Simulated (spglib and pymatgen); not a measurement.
The cell below is in an arbitrary setting: basis, origin, orientation and order of atoms are not standard.

```cif
data_Cs4N8Ni2O24
_chemical_formula_sum 'Cs4 N8 Ni2 O24'
_space_group_name_H-M_alt 'P 1'
_space_group_IT_number 1
_cell_length_a 13.51616
_cell_length_b 16.20260
_cell_length_c 8.53447
_cell_angle_alpha 107.181
_cell_angle_beta 97.160
_cell_angle_gamma 23.117
loop_
_space_group_symop_operation_xyz
  'x, y, z'
loop_
_atom_site_label
_atom_site_type_symbol
_atom_site_fract_x
_atom_site_fract_y
_atom_site_fract_z
_atom_site_occupancy
Cs1 Cs 0.46265 0.31945 0.26708 1
Cs2 Cs 0.96195 0.30405 0.74648 1
Cs3 Cs 0.90745 0.03365 0.67588 1
Cs4 Cs 0.40815 0.04905 0.19648 1
N1 N 0.81555 0.64245 0.62788 1
N2 N 0.19255 0.79065 0.09608 1
N3 N 0.68155 0.38335 0.43178 1
N4 N 0.55455 0.71065 0.31508 1
N5 N 0.15175 0.39885 0.01168 1
N6 N 0.21835 0.95425 0.93128 1
N7 N 0.17755 0.56245 0.84688 1
N8 N 0.68855 0.96975 0.51118 1
Ni1 Ni 0.71465 0.88365 0.73868 1
Ni2 Ni 0.65545 0.46945 0.20428 1
O1 O 0.05705 0.42655 0.90538 1
O2 O 0.54325 0.02145 0.55078 1
O3 O 0.82685 0.33165 0.39218 1
O4 O 0.07765 0.86385 0.98818 1
O5 O 0.36555 0.79145 0.77938 1
O6 O 0.77175 0.50135 0.17818 1
O7 O 0.00455 0.56165 0.16358 1
O8 O 0.68845 0.00055 0.39528 1
O9 O 0.07085 0.88535 0.25458 1
O10 O 0.39125 0.78885 0.39298 1
O11 O 0.95275 0.16215 0.97538 1
O12 O 0.51125 0.82405 0.36638 1
O13 O 0.97885 0.56425 0.54998 1
O14 O 0.85885 0.52905 0.57658 1
O15 O 0.92245 0.74365 0.90298 1
O16 O 0.41735 0.19095 0.96758 1
O17 O 0.68165 0.35255 0.54768 1
O18 O 0.31305 0.92655 0.03758 1
O19 O 0.84115 0.87805 0.60098 1
O20 O 0.59835 0.85175 0.76478 1
O21 O 0.44765 0.60945 0.03998 1
O22 O 0.29925 0.46775 0.68838 1
O23 O 0.52895 0.47505 0.34198 1
O24 O 0.29245 0.48925 0.95478 1
```

Question: Reduce this cell to its standard setting and name the space group.

Answer: Triclinic, point group -1, Pearson symbol aP38; the primitive cell holds 38 atoms. Sites, in one of the equivalent choices of origin:

Space group P-1 (No. 2); a = 6.5104 Å, b = 7.8919 Å, c = 13.5162 Å, α = 87.66°, β = 77.71°, γ = 71.96°

```tsv
atom	site	symmetry	x	y	z
Cs	2i	1	0.6475	0.2250	0.5956
Cs	2i	1	0.1527	0.7044	0.0795
Ni	2i	1	0.0601	0.2328	0.2633
N	2i	1	0.7465	0.4603	0.2033
N	2i	1	0.1821	0.0402	0.6890
N	2i	1	0.4895	0.1246	0.1216
N	2i	1	0.1905	0.3436	0.4036
O	2i	1	0.9817	0.0039	0.2533
O	2i	1	0.1181	0.2067	0.4115
O	2i	1	0.3644	0.0685	0.1955
O	2i	1	0.4257	0.2831	0.0946
O	2i	1	0.1930	0.1921	0.7046
O	2i	1	0.6706	0.0167	0.0799
O	2i	1	0.5998	0.5762	0.1726
O	2i	1	0.7344	0.4207	0.2969
O	2i	1	0.6839	0.0661	0.3780
O	2i	1	0.1908	0.4215	0.3185
O	2i	1	0.9280	0.3705	0.1424
O	2i	1	0.2526	0.3949	0.4737
```

Coordinates from mp-557503 of the Materials Project (computed, not measured). By spglib and pymatgen, symprec 0.01 Å.
